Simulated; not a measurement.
A set of cells, compared by their band gap.

Cell A: Si (diamond, Fd-3m), 2 atoms in the cell, k-point mesh 10×10×10 on the run's own vectors.
```xyz
2
Lattice="0.0000 2.7350 2.7350 2.7350 0.0000 2.7350 2.7350 2.7350 0.0000" Properties=species:S:1:pos:R:3 pbc="T T T"
Si     4.1025     4.1025     4.1025
Si     2.7350     2.7350     2.7350
```

Cell B: Si (I4/mmm), 2 atoms in the cell; this is a structure built by hand that this text hasn't matched to a measured one, k-point mesh 12×12×12 on the run's own vectors.
```
Si
1.0
    3.37655     0.00000     0.00000
    0.00000     3.37655     0.00000
   -1.68827    -1.68827     3.09170
Si
2
Cartesian
  1.68827   1.68827   1.90882
  0.00000   0.00000   1.18287
```

Plane-wave PAW calculations with the program, its default PAW set, cutoff 500 eV. The structures are at rest with PBE; other levels are single points on them. Neutral cells; Fermi-Dirac smearing of at most 0.05 eV in the solids, energies taken to zero width. The lattices are those relaxed with PBE, so at other levels the solids can be strained. A dispersion term ran beside these levels; it doesn't touch the electrons. Gaps are highest filled to lowest empty Kohn-Sham level on the run's k-point mesh, states of defects and surfaces included; edges off the mesh make the true gap smaller, and under 0.08 eV counts as none; a gap is called direct where the least direct separation is within 0.02 eV of it.

Task: Give the band gap (eV) at the level r2SCAN, cell by cell.

Result: 
```
system           r2SCAN
------  ---------------
A       0.80 (indirect)
B                  none
```

With r2SCAN the value of A exceeds that of B by 0.8 eV.
